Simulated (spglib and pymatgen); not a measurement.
**MnVAgO$_{4}$: one structure**

```cif
data_Ag4Mn4O16V4
_chemical_formula_sum 'Mn4 V4 Ag4 O16'
_space_group_name_H-M_alt 'Pnma'
_space_group_IT_number 62
_space_group_name_Hall '-P 2ac 2n'
_cell_length_a 9.76351
_cell_length_b 6.92035
_cell_length_c 5.45188
_cell_angle_alpha 90.000
_cell_angle_beta 90.000
_cell_angle_gamma 90.000
loop_
_space_group_symop_operation_xyz
  'x, y, z'
  '-x, -y, -z'
  '-x+1/2, -y, z+1/2'
  'x+1/2, y, -z+1/2'
  'x+1/2, -y+1/2, -z+1/2'
  '-x+1/2, y+1/2, z+1/2'
  '-x, y+1/2, -z'
  'x, -y+1/2, z'
loop_
_atom_site_label
_atom_site_type_symbol
_atom_site_symmetry_multiplicity
_atom_site_Wyckoff_symbol
_atom_site_fract_x
_atom_site_fract_y
_atom_site_fract_z
_atom_site_occupancy
Mn1 Mn 4 a 0.00000 0.00000 0.00000 1
V1 V 4 c 0.32210 0.25000 0.02140 1
Ag1 Ag 4 c 0.15130 0.25000 0.49940 1
O1 O 4 c 0.13850 0.25000 0.06050 1
O2 O 4 c 0.11790 0.75000 0.21420 1
O3 O 8 d 0.38500 0.05090 0.17740 1
```

Question: With the formal charges Mn +2, V +5, Ag +1, O -2, give the electrostatic site potentials and the Ewald energy per formula unit.

Answer: Ewald energy -262.52 eV per MnVAgO4 (-25329 kJ/mol). Potentials: Mn (4a) -25.21 V, V (4c) -51.73 V, Ag (4c) -11.77 V, O (4c at 0.138, 0.250, 0.060) 25.33 V, O (4c at 0.118, 0.750, 0.214) 24.84 V, O (8d) 25.97 V (zero of potential: the cell average). This is the point-charge term alone, without repulsion, polarisation or covalency.

The structure is the DFT-relaxed one (GGA, GGA+U or r2SCAN) of Materials Project entry mp-542979. Worked out with spglib and pymatgen to 0.01 Å.
